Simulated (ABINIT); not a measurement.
ABINIT 10.0.3, DFT, PBE, plane waves, JTH v2.0 PBE PAW: SbAs (from the phase in space group 160, mp-1219457), 2 atoms. Basis and mesh were picked for this test and aren't claimed converged.

```
Property                                                                 Result
----------------------------------------  -------------------------------------
cell                                      4.40, 4.40, 4.40 Å; 55.1, 55.1, 55.1°
task                                                                        scf
ecut                                                                      15 Ha
pawecutdg                                                                 30 Ha
nband                                                                        24
k mesh (ngkpt)                                                            6×6×6
shiftk                                                                    0×0×0
nstep                                                                       100
tolvrs                                                                    1e-09
occopt                                                                        7
tsmear                                                                 0.002 Ha
prtwf                                                                         0
prtden                                                                        0
paral_kgb                                                                     1
ranks over k-points and spins (np_spkpt)                                      2
ranks over bands (npband)                                                     1
ranks over FFT planes (npfft)                                                 1
bands a rank in one block (bandpp)                                           24
wfoptalg                                                                    114
nline                                                               4 (default)
kptopt                                                              1 (default)
k-points after symmetry                                                      32
bands                                                                        24
symmetry operations                                                           6
```

Settings of this run: diemac = 12, diemix = 0.2, dielng = 1.07748, iscf = 17, npulayit = 7, iprcel = 0; 2 ranks.

```tsv
iteration	deltaE (Ha)	residm	nres2
1	-1.965E+02	9.742E-05	9.438E-01
2	1.183E-03	1.617E-06	5.835E-01
3	8.498E-04	1.210E-06	6.573E-02
4	1.728E-04	8.970E-08	2.823E-03
5	-7.974E-06	5.614E-08	9.232E-04
6	-8.245E-07	3.577E-09	1.400E-04
7	-3.354E-06	6.088E-09	2.260E-05
8	-1.213E-06	2.611E-09	1.297E-05
9	-7.731E-07	6.733E-10	7.314E-06
10	-4.846E-07	5.517E-10	4.726E-06
11	-3.098E-07	7.101E-11	2.924E-06
12	-1.974E-07	1.069E-10	1.876E-06
13	-1.265E-07	1.566E-12	1.204E-06
14	-8.178E-08	2.856E-12	7.738E-07
15	-5.286E-08	9.647E-14	4.989E-07
16	-3.356E-08	7.951E-14	3.217E-07
17	-2.291E-08	1.221E-14	2.016E-07
18	-1.395E-08	5.403E-15	1.286E-07
19	-8.797E-09	4.081E-16	8.230E-08
20	-5.609E-09	8.109E-16	5.262E-08
21	-3.583E-09	2.466E-16	3.370E-08
22	-2.293E-09	6.088E-16	2.160E-08
23	-1.464E-09	1.736E-16	1.385E-08
24	-9.394E-10	2.756E-17	8.892E-09
25	-5.987E-10	1.639E-17	5.717E-09
26	-3.850E-10	6.460E-17	3.644E-09
27	-2.460E-10	8.185E-18	2.331E-09
28	-1.575E-10	1.031E-17	1.491E-09
29	-9.970E-11	2.106E-18	9.553E-10
```

It converged after 29 SCF iterations.

Task: The cycle is slow. Which setting should be changed?

Result: Several could match; the one computed here: diemix = 0.7 (default) (9 SCF iterations), all else kept. The other changes of this size gave: diemix = 0.4 (14). The first change moves the result by: energy under 0.001 meV/atom, forces (largest component) 0.0070 meV/Å, pressure under 0.001 GPa. Counts are of single runs.
